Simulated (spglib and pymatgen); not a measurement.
Space group P6₃/mmc (No. 194); a = b = 5.016 Å, c = 7.955 Å, α = β = 90.00°, γ = 120.00°

```csv
atom,site,symmetry,x,y,z
Mg,4f,3m.,0.3333,0.6667,0.0626
Cu,6h,mm2,0.3416,0.1708,0.2500
Ge,2a,-3m.,0.0000,0.0000,0.0000
```

The cell is strained by +2 % along [100]; perpendicular directions and fractional coordinates are kept.

Q: Which space group has the crystal after this change?

A: Orthorhombic, point group mmm (order 8, from 24), Pearson symbol oS24. (No energy is implied.) Sites in one of the equivalent settings:

Space group Cmcm (No. 63); a = 5.1163 Å, b = 8.6880 Å, c = 7.9553 Å, α = β = γ = 90.00°

```
atom  site  symmetry       x       y       z
----  ----  --------  ------  ------  ------
Mg      8f       m..  0.0000  0.3333  0.0626
Cu      4c       m2m  0.0000  0.1708  0.7500
Cu      8g       ..m  0.2562  0.0854  0.2500
Ge      4a     2/m..  0.0000  0.0000  0.0000
```

The structure is the DFT-relaxed one (GGA, GGA+U or r2SCAN) of Materials Project entry mp-1222187. (spglib and pymatgen; tolerance 0.01 Å.)
